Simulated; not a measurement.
One base run on a (110) slab of AlNi (cut from a parent of space group no. 221; 8 atoms in the cell) and variants with one or two settings moved

```yaml
crystal:
  lattice:
    - [2.87287, 0.00000, 0.00000]
    - [0.00000, 4.06285, 0.00000]
    - [0.00000, 0.00000, 16.06640]
  atoms:
    - { symbol: Al, position: [0.50000, 0.25000, 0.31121] }
    - { symbol: Al, position: [0.50000, 0.75000, 0.43707] }
    - { symbol: Al, position: [0.50000, 0.25000, 0.56293] }
    - { symbol: Al, position: [0.50000, 0.75000, 0.68879] }
    - { symbol: Ni, position: [0.00000, 0.75000, 0.31121] }
    - { symbol: Ni, position: [0.00000, 0.25000, 0.43707] }
    - { symbol: Ni, position: [0.00000, 0.75000, 0.56293] }
    - { symbol: Ni, position: [0.00000, 0.25000, 0.68879] }
```

Base run A: PBE, self-consistent single point.

Its settings: basis.ecutwfc = 420 eV; kpoints.mp_grid.grid = 8 6 1; hamiltonian.xc = pbe; hamiltonian.pseudopotentials = {kind: paw} (the program's default PAW files); scf.occupations.method = methfessel_paxton; scf.occupations.width = 0.2 eV; efield.axis = 3; efield.dipole_correction = true.

The starting cell comes from a database of computed structures (which also holds hypothetical and non-ambient phases and stackings), without a prior relaxation at this level. The slab is cut from that crystal, and its faces are unrelaxed. Its lattice was rescaled in the plane by a random factor within 2.5 % of one. Spin polarisation is off.

ΔF is the free energy per atom less that of run A. 

```tsv
run	change	ΔF (meV/atom)	largest force (eV/Å)	k-points
A	base	0.00	0.648	20
B	scf.occupations.method: methfessel_paxton → cold	0.41	0.651	20
C	scf.occupations.width: 0.2 eV → 0.03 eV	0.01	0.646	20
D	crystal.symmetry.detect: default → false	0.00	0.648	26
E	scf.convergence.dr2_threshold: default (1e-07 eV) → 0.001 eV	0.06	0.653	20
F	kpoints.mp_grid.grid: 8 6 1 → 9 7 1	-0.02	0.687	20
G	scf.mixing.preconditioner: default (the program chose LDOS) → kerker; scf.mixing.q_tf: default → 0.5	0.00	0.648	20
H	scf.mixing.algorithm: default (the program chose MSR1) → broyden; scf.mixing.ndim: default → 12	0.00	0.648	20
I	scf.mixing.algorithm: default (the program chose MSR1) → anderson; scf.mixing.beta: default → 0.1	0.00	0.648	20
```

Run F against A: The free energy hardly moves (within 1 meV/atom) and the largest force goes from 0.648 to 0.687 eV/Å.

Run H against A: The free energy hardly moves (within 1 meV/atom) and the largest force stays at 0.648 eV/Å.

Keys are those of the program.
